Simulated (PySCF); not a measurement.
Gas-phase reaction: 2 MoO₂Cl₂ + 2 O + 4 H = Mo₂O₆ + 4 HCl

Computed with PySCF and rigid-rotor harmonic-oscillator thermochemistry at 1 bar. † marks an energy on the PBE0/def2-TZVP geometry and frequencies; other levels use their own. MP2 freezes the core. Open shells (unrestricted): O (multiplicity 3), H (multiplicity 2); the rest are closed-shell singlets. Spin-orbit splitting is ignored; it lowers the true energy and changes the entropy of O. Mo: scalar-relativistic def2 core potential, no spin-orbit coupling. MP2 isn't extrapolated to the basis-set limit.

ωB97X-V/def2-TZVP† gives ΔH°(298 K) = -1614 kJ.

**Question.** What do BLYP/def2-TZVP†, PBE0/def2-TZVP, MP2/def2-SVP† give?

**Answer.** BLYP/def2-TZVP†: -1632 kJ; PBE0/def2-TZVP: -1561 kJ; MP2/def2-SVP†: -1503 kJ. For scale, ΔH°(298 K) is -1614 kJ at this level, -1618 kJ at ωB97M-V/def2-TZVP†, and runs from -2231 to -982 kJ over the 17 levels computed.
